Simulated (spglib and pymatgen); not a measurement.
```yaml
crystal:
  lattice:
    - [6.65778, 0.00000, 0.00000]
    - [0.00000, 3.76076, 0.00000]
    - [-2.49033, 0.00000, 6.87586]
  atoms:
    - { symbol: Na, position: [0.91127, 0.25000, 0.29510] }
    - { symbol: Na, position: [0.08873, 0.75000, 0.70490] }
    - { symbol: Mo, position: [0.60311, 0.25000, 0.71398] }
    - { symbol: Mo, position: [0.39689, 0.75000, 0.28602] }
    - { symbol: O, position: [0.36213, 0.25000, 0.76026] }
    - { symbol: O, position: [0.63787, 0.75000, 0.23974] }
    - { symbol: O, position: [0.79068, 0.25000, 0.94522] }
    - { symbol: O, position: [0.20932, 0.75000, 0.05478] }
    - { symbol: O, position: [0.41068, 0.25000, 0.37250] }
    - { symbol: O, position: [0.58932, 0.75000, 0.62750] }
    - { symbol: F, position: [0.86410, 0.25000, 0.59966] }
    - { symbol: F, position: [0.13590, 0.75000, 0.40034] }
```

Problem. Compute the reciprocal basis b1, b2, b3 (a_i·b_j = 2π δ_ij).

Solution. rows in 1/Å:
```
0.9437  0.0000  0.3418
0.0000  1.6707  0.0000
0.0000  0.0000  0.9138
```

Zone volume 1.441 Å⁻³.

Problem. How many irreducible k-points remain of a Γ-centred 6×9×5 mesh, with time reversal?

Solution. 80 of 270.

The structure is the DFT-relaxed one (GGA, GGA+U or r2SCAN) of Materials Project entry mp-1209982. Analysis: spglib and pymatgen, 0.01 Å.
